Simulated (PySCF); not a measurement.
Isomers of C2H5B. Isolated molecules, 0 K electronic values unless said otherwise. One relaxed conformer stands for each flexible species; it need not be the lowest. Strings in code marks are SMILES.

Level of theory: PBE0-D4/def2-TZVP (PySCF 2.14.0). All candidates: neutral, multiplicity 1. Excitations are Tamm–Dancoff values on a coarser integration grid. The basis has no diffuse functions, so Rydberg states are missing or too high.

```json
{
 "dipole_moment": "0.24 D",
 "T1 excitation (TDA)": "3.44 eV",
 "HOMO–LUMO gap": "6.12 eV"
}
```

Identify which member has these values.
(A) `B1CC1`
(B) `[H]/B=C/C`
(C) `C=BC`

A, `B1CC1`. The others give `[H]/B=C/C`: 0.21 D, 2.47 eV, 4.93 eV; `C=BC`: 1.76 D, 3.07 eV, 5.51 eV
